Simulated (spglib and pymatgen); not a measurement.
```cif
data_Ag4Cl24Cs8Y4
_chemical_formula_sum 'Cs8 Y4 Ag4 Cl24'
_space_group_name_H-M_alt 'Fm-3m'
_space_group_IT_number 225
_space_group_name_Hall '-F 4 2 3'
_cell_length_a 10.86823
_cell_length_b 10.86823
_cell_length_c 10.86823
_cell_angle_alpha 90.000
_cell_angle_beta 90.000
_cell_angle_gamma 90.000
loop_
_atom_site_label
_atom_site_type_symbol
_atom_site_symmetry_multiplicity
_atom_site_Wyckoff_symbol
_atom_site_fract_x
_atom_site_fract_y
_atom_site_fract_z
_atom_site_occupancy
Cs1 Cs 8 c 0.25000 0.25000 0.25000 1
Y1 Y 4 b 0.50000 0.50000 0.50000 1
Ag1 Ag 4 a 0.00000 0.00000 0.00000 1
Cl1 Cl 24 e 0.00000 0.00000 0.25624 1
```

### Question
With the formal charges Cs +1, Y +3, Ag +1, Cl -1, give the electrostatic site potentials and the Ewald energy per formula unit.

### Answer
Ewald energy -71.48 eV per Cs2YAgCl6 (-6896 kJ/mol). Potentials: Cs (8c) -7.13 V, Y (4b) -21.67 V, Ag (4a) -11.17 V, Cl (24e) 8.75 V (zero of potential: the cell average). This is the point-charge term alone, without repulsion, polarisation or covalency.

Structure: Materials Project mp-1112288, relaxed with DFT. Worked out with spglib and pymatgen to 0.01 Å.
